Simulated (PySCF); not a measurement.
Gas-phase reaction: AlCl + Cl + H → AlHCl₂

Energies from PySCF, thermal terms from the rigid-rotor harmonic-oscillator model, ideal gas at 1 bar. † marks an energy on the PBE0/def2-TZVP geometry and frequencies; other levels use their own. MP2 and CCSD(T) freeze the core. 6-31G* has spherical d functions here. Open shells (unrestricted): Cl (multiplicity 2, electronic degeneracy 6), H (multiplicity 2); the rest are closed-shell singlets. Spin-orbit splitting is ignored; it lowers the true energy and changes the entropy of Cl. B3LYP is the form with VWN-RPA correlation. AlHCl₂: computed as isolated molecules; such fragments, hydroxides, amides, oligomers or adducts are transient or little studied in the gas. MP2 isn't extrapolated to the basis-set limit; its ΔH°(298 K) is -625.0 kJ in def2-SVP and -651.4 kJ in def2-TZVPP. CCSD(T) isn't extrapolated to the basis-set limit; its ΔH°(298 K) is -607.9 kJ in def2-SVP and -632.7 kJ in def2-TZVPP. The harmonic model lacks anharmonicity and excited electronic states, which grow with temperature; levels with a mode under 35 cm⁻¹ are left out.

ΔH° and ΔS° at 298 K: B3LYP/6-31G* -610 kJ, -222 J/K; BLYP/def2-TZVP† -608 kJ, -222 J/K; CCSD(T)/def2-SVP† -608 kJ, -222 J/K; HF/6-31G* -504 kJ, -224 J/K; M06-2X/def2-TZVP† -637 kJ, -222 J/K; MP2/def2-TZVPP† -651 kJ, -222 J/K.

Task: With the heat capacities included, give log10 K (1 bar) at 600, 800, 1000, 1600, 2500 K from B3LYP/6-31G*, BLYP/def2-TZVP†, CCSD(T)/def2-SVP†, HF/6-31G*, M06-2X/def2-TZVP†, MP2/def2-TZVPP†.

Result: 
| T (K) | B3LYP/6-31G* | BLYP/def2-TZVP† | CCSD(T)/def2-SVP† | HF/6-31G* | M06-2X/def2-TZVP† | MP2/def2-TZVPP† |
|---|---|---|---|---|---|---|
| 600 | 41.4 | 41.2 | 41.2 | 32.1 | 43.7 | 45.0 |
| 800 | 28.1 | 27.9 | 27.9 | 21.0 | 29.8 | 30.7 |
| 1000 | 20.0 | 19.9 | 19.9 | 14.4 | 21.4 | 22.2 |
| 1600 | 8.0 | 7.9 | 7.9 | 4.4 | 8.8 | 9.3 |
| 2500 | 0.8 | 0.7 | 0.7 | -1.6 | 1.3 | 1.6 |
